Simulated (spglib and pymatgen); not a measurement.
Total pair distribution g(r) of the ideal crystal, all pairs weighted alike, broadened by a Gaussian of σ = 0.08 Å:

```tsv
r (Å)	g(r)
2.3	0.00
2.4	0.04
2.5	0.84
2.6	3.52
2.7	3.12
2.8	0.58
2.9	0.02
3.0	0.00
3.1	0.00
3.2	0.00
3.3	0.00
3.4	0.00
3.5	0.00
3.6	0.11
3.7	1.45
3.8	3.84
3.9	2.14
4.0	0.25
4.1	0.20
4.2	1.85
4.3	4.68
4.4	4.42
4.5	1.49
4.6	0.13
4.7	0.00
4.8	0.00
4.9	0.04
5.0	0.67
5.1	2.41
5.2	1.90
5.3	0.34
5.4	0.01
5.5	0.00
5.6	0.00
5.7	0.00
5.8	0.00
5.9	0.02
6.0	0.36
```

Task: Which structure gives this pair distribution?
(A) K6MnTe4, P6₃mc (No. 186), a = b = 10.9592 Å, c = 8.4483 Å, α = β = 90.00°, γ = 120.00°
(B) RbFe2Te3, Cmcm (No. 63), a = 10.2588 Å, b = 13.3939 Å, c = 5.6144 Å, α = β = γ = 90.00°
(C) RbMnTe2, I-4m2 (No. 119), a = b = 4.3936 Å, c = 14.7691 Å, α = β = γ = 90.00°
(D) Cs2Mn3Te4, Ibam (No. 72), a = 6.6335 Å, b = 13.0377 Å, c = 15.5477 Å, α = β = γ = 90.00°

Result: C, RbMnTe2, I-4m2 (No. 119), a = b = 4.3936 Å, c = 14.7691 Å, α = β = γ = 90.00°

Other candidates: K6MnTe4, DFT-relaxed, Materials Project mp-18246; Cs2Mn3Te4, DFT-relaxed, Materials Project mp-5927; RbFe2Te3, DFT-relaxed, Materials Project mp-15121.

Structure: Materials Project mp-10287, relaxed with DFT. Analysis: spglib and pymatgen, 0.01 Å.
